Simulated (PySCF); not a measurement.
Gas-phase reaction: 2 H2BNH2 + 2 C2H2 (acetylene) = 2 HBNH + C4H8 (trans-2-butene)

Method: PySCF energies plus ideal-gas RRHO corrections (1 bar). † marks an energy on the PBE0/def2-TZVP geometry and frequencies. MP2 freezes the core. All species are closed-shell singlets. B3LYP is the form with VWN-RPA correlation. H2BNH2, HBNH: computed as isolated molecules; such fragments, hydroxides, amides, oligomers or adducts are transient or little studied in the gas. MP2 isn't extrapolated to the basis-set limit.

B3LYP/def2-TZVP† gives ΔH°(298 K) = -202 kJ.

What do MP2/def2-SVP†, BLYP/def2-TZVP†, PBE0/def2-QZVP† give?

MP2/def2-SVP†: -240 kJ; BLYP/def2-TZVP†: -192 kJ; PBE0/def2-QZVP†: -232 kJ. For scale, ΔH°(298 K) is -202 kJ at this level, -215 kJ at ωB97M-V/def2-TZVP†, and runs from -286 to -160 kJ over the 19 levels computed.
